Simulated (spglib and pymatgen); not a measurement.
```cif
data_Ga9Ru3Tb3
_chemical_formula_sum 'Tb3 Ga9 Ru3'
_space_group_name_H-M_alt 'Pm-3m'
_space_group_IT_number 221
_space_group_name_Hall '-P 4 2 3'
_cell_length_a 6.39180
_cell_length_b 6.39180
_cell_length_c 6.39180
_cell_angle_alpha 90.000
_cell_angle_beta 90.000
_cell_angle_gamma 90.000
loop_
_atom_site_label
_atom_site_type_symbol
_atom_site_symmetry_multiplicity
_atom_site_Wyckoff_symbol
_atom_site_fract_x
_atom_site_fract_y
_atom_site_fract_z
_atom_site_occupancy
Tb1 Tb 3 c 0.00000 0.50000 0.50000 1
Ga1 Ga 1 b 0.50000 0.50000 0.50000 1
Ga2 Ga 8 g 0.20850 0.20850 0.20850 1
Ru1 Ru 3 d 0.00000 0.00000 0.50000 1
```

### Question
What layers does a cut along (001) meet, and what is the surface unit cell?

### Answer
Surface mesh 6.392 Å × 6.392 Å, angle 90.0°, area 40.86 Å². The stacking repeats (up to a lateral shift) every 6.392 Å. Layers (atoms within 0.1 Å grouped), per mesh:

| layer | height (Å) | atoms | gap to next (Å) |
|---|---|---|---|
| 1 | 0.00 | Ga Ru Tb2 | 1.86 |
| 2 | 1.86 | Ga4 | 1.33 |
| 3 | 3.20 | Ru2 Tb | 1.33 |
| 4 | 4.53 | Ga4 | 1.86 |

Coordinates from mp-1104461 of the Materials Project (computed, not measured). Worked out with spglib and pymatgen to 0.01 Å.
